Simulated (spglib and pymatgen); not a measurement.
Space group Cmcm (No. 63); a = 4.449 Å, b = 17.051 Å, c = 11.815 Å, α = 90.00°, β = 90.00°, γ = 90.00°

| atom | site | symmetry | x | y | z |
|---|---|---|---|---|---|
| Cs | 4c | m2m | 0.0000 | 0.2554 | 0.2500 |
| Gd | 4a | 2/m.. | 0.0000 | 0.0000 | 0.0000 |
| Zn | 4c | m2m | 0.0000 | 0.5391 | 0.2500 |
| Te | 8f | m.. | 0.0000 | 0.6211 | 0.0606 |
| Te | 4c | m2m | 0.0000 | 0.0573 | 0.7500 |

Q: Which reflections appear in the electron diffraction pattern down [210]?

A: one of each Friedel pair, out to 0.61 1/Å (kinematic intensities, thin crystal, no double diffraction; above 0.5 % of the strongest):

```json
[
 {"hkl": "004", "g (1/Å)": "0.339", "d (Å)": "2.954", "I (%)": "100"},
 {"hkl": "2 -4 0", "g (1/Å)": "0.507", "d (Å)": "1.972", "I (%)": "1.4"},
 {"hkl": "006", "g (1/Å)": "0.508", "d (Å)": "1.969", "I (%)": "28"},
 {"hkl": "2 -4 2", "g (1/Å)": "0.535", "d (Å)": "1.871", "I (%)": "11"},
 {"hkl": "2 -4 -2", "g (1/Å)": "0.535", "d (Å)": "1.871", "I (%)": "11"},
 {"hkl": "2 -4 3", "g (1/Å)": "0.567", "d (Å)": "1.763", "I (%)": "0.8"},
 {"hkl": "2 -4 -3", "g (1/Å)": "0.567", "d (Å)": "1.763", "I (%)": "0.8"},
 {"hkl": "2 -4 4", "g (1/Å)": "0.610", "d (Å)": "1.640", "I (%)": "16"},
 {"hkl": "2 -4 -4", "g (1/Å)": "0.610", "d (Å)": "1.640", "I (%)": "16"}
]
```

Structure: Materials Project mp-1104469, relaxed with DFT. By spglib and pymatgen, symprec 0.01 Å.
